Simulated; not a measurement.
PBE against B3LYP (VWN5) for Zn(acac)2, multiplicity 1. Each level is taken at its own relaxed geometries (where no basis is named, def2-SVP; DFT functionals carry a dispersion term only where D3 is named).

The structure compared is the lowest at B3LYP (VWN5) among those that both levels reach and that pass the checks made (modes over 15 cm⁻¹, clear bonding, no singlet with degenerate open orbitals and, where defined, T1 under 0.022 for singlets or 0.03 for open shells and <S²> within 0.1 of the pure value). Its geometry at B3LYP (VWN5):

```xyz
29

Zn     0.0023     0.0014    -0.0003
C      1.8184     0.7437     3.7639
C      0.8084     0.7878     2.6388
C     -0.3751     1.5404     2.8048
C     -1.4078     1.6796     1.8513
C     -2.6148     2.5261     2.1896
O     -1.4297     1.1471     0.6947
O      1.1256     0.1184     1.6029
H      2.7871     1.1161     3.3918
H      1.5141     1.3309     4.6406
H      1.9774    -0.3055     4.0629
H     -0.5030     2.0611     3.7540
H     -3.5228     1.9067     2.1060
H     -2.5650     2.9672     3.1941
H     -2.7110     3.3298     1.4411
C     -0.7586    -3.6542    -2.0197
C     -0.2768    -2.2430    -1.7665
C      0.3771    -1.5418    -2.8036
C      0.8813    -0.2250    -2.7224
C      1.5585     0.3814    -3.9313
O      0.8232     0.5325    -1.7003
O     -0.5115    -1.7946    -0.5979
H     -0.2913    -4.3306    -1.2853
H     -1.8458    -3.6994    -1.8433
H     -0.5387    -4.0099    -3.0352
H      0.5039    -2.0639    -3.7522
H      1.0302     1.3072    -4.2124
H      2.5855     0.6745    -3.6584
H      1.5899    -0.2972    -4.7942
```
Charge 0, spin multiplicity 1.

```json
[
 {"quantity": "shortest C–C bond (Å)", "PBE": "1.418", "B3LYP (VWN5)": "1.412", "PBE − B3LYP (VWN5)": "+0.006"},
 {"quantity": "longest C–C bond (Å)", "PBE": "1.514", "B3LYP (VWN5)": "1.513", "PBE − B3LYP (VWN5)": "+0.001"},
 {"quantity": "mean C–H bond (Å)", "PBE": "1.107", "B3LYP (VWN5)": "1.099", "PBE − B3LYP (VWN5)": "+0.007"},
 {"quantity": "mean O–C bond (Å)", "PBE": "1.283", "B3LYP (VWN5)": "1.273", "PBE − B3LYP (VWN5)": "+0.010"},
 {"quantity": "mean O–Zn bond (Å)", "PBE": "1.966", "B3LYP (VWN5)": "1.961", "PBE − B3LYP (VWN5)": "+0.005"},
 {"quantity": "highest mode (cm⁻¹)", "PBE": "3139", "B3LYP (VWN5)": "3207", "PBE − B3LYP (VWN5)": "-68"},
 {"quantity": "harmonic zero-point energy (kcal/mol)", "PBE": "137.21", "B3LYP (VWN5)": "140.89", "PBE − B3LYP (VWN5)": "-3.68"}
]
```

The ab initio and DFT runs are restricted. B3LYP (VWN5) started from a stationary point reached with GFN2-xTB; PBE started from a stationary point reached with GFN2-xTB. Only some starts were tried; other isomers or loose complexes may lie lower. Modes are matched by rank, not by symmetry. 

B3LYP (VWN5) is itself an approximate functional, so these are differences between two approximations. Differences are taken before rounding.
Like structures have the same bonds, angles within 12° and torsions within 30°; open shells and d-metal species must also agree within 0.045 Å and 12 % in the top mode, and such a diatomic may not be both longer by over 0.015 Å and stiffer by over 3 % at one level, to screen out the grossest mismatches of electronic state.
Bonds are judged by distance (1.2 times the sum of covalent radii, 1.32 for bridging hydrogen, 1.5 where pieces are held stiffly; atoms across a flat four-ring of two O, N, S or halogen bridges, and doubly bridged s-block atoms, are not joined).
